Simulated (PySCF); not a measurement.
Gas-phase reaction: 2 NO2 → N2O + 3 O

Computed with PySCF (xtb for GFN2) and rigid-rotor harmonic-oscillator thermochemistry at 1 bar. The comparison is the NASA 1993 polynomial table, which mixes measured and estimated data. † marks an energy on the PBE0/def2-TZVP geometry and frequencies; other levels use their own. MP2 and CCSD(T) freeze the core. 6-31G* has spherical d functions here. Open shells (unrestricted): NO2 (multiplicity 2), O (multiplicity 3, electronic degeneracy 9); the rest are closed-shell singlets. GFN2 has no spin-polarisation term. Spin-orbit splitting is ignored; it lowers the true energy and changes the entropy of O. MP2 isn't extrapolated to the basis-set limit; its ΔH°(298 K) is 741.0 kJ in def2-SVP and 786.2 kJ in def2-TZVPP. CCSD(T) isn't extrapolated to the basis-set limit; its ΔH°(298 K) is 669.0 kJ in def2-SVP and 704.9 kJ in def2-TZVPP. The harmonic model lacks anharmonicity and excited electronic states, which grow with temperature; levels with a mode under 35 cm⁻¹ are left out.

```csv
level,"ΔH°(298 K), kJ",minus table,"ΔG°(1200 K), kJ"
table,760.7,-,476.1
BLYP/def2-TZVP†,873.0,112.3,586.2
CCSD(T)/def2-SVP†,669.0,-91.7,382.1
CCSD(T)/def2-TZVPP†,704.9,-55.8,418.1
GFN2-xTB,1735.3,974.6,1448.0
HF/6-31G*,68.7,-692.0,-219.8
MP2/def2-SVP†,741.0,-19.7,454.2
MP2/def2-TZVPP†,786.2,25.5,499.4
PBE0/def2-TZVP,793.3,32.6,506.4
LDA/def2-TZVP†,1184.0,423.3,897.1
ωB97M-V/def2-TZVP†,772.2,11.5,485.3
ωB97X-V/def2-TZVP†,794.1,33.4,507.3
```
